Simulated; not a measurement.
**Armchair nanotubes of BN (monolayer of hexagonal BN): gap against diameter**

The numbers are results of PBE (plane waves to 420 eV, PAW), not measurements.

Model cells with vacuum, atoms relaxed in the symmetry of the start, period relaxed; no spin polarisation, no spin-orbit coupling. d is the diameter as rolled. 9 of 16 runs at hand, spread evenly through the series. Cells whose bonds changed on relaxing and tubes under 6 Å or without a resolved gap are not counted.

```csv
tube,d (Å),Kohn-Sham gap (eV),fit,residual
"(5,5)",6.92,4.39,4.35,0.04
"(7,7)",9.69,4.40,4.47,-0.07
"(10,10)",13.85,4.54,4.55,-0.01
"(12,12)",16.62,4.59,4.58,0.01
"(14,14)",19.39,4.62,4.61,0.01
"(15,15)",20.77,4.63,4.62,0.01
"(18,18)",24.93,4.65,4.64,0.01
"(20,20)",27.70,4.65,4.65,0.00
```

Least squares on these 8 rows with a + b/d gives a = 4.752, b = -2.777; the standard error (residuals over rows less coefficients) is 0.032 eV. It is the least of the forms tried; the others: a + b/d^1.5, 0.040 eV; a + b/d^2, 0.047 eV. The chosen form's error is 30 % of the rows' own spread, so it follows them only loosely.

**Question.** One run of the series is withheld: (22,22), d (Å) 30.47. What does the fit predict for it, and what does the run give?

**Answer.** The fit gives 4.66 eV; the run gives 4.66 eV. They agree to the digits shown. The row lies beyond the fitted range.
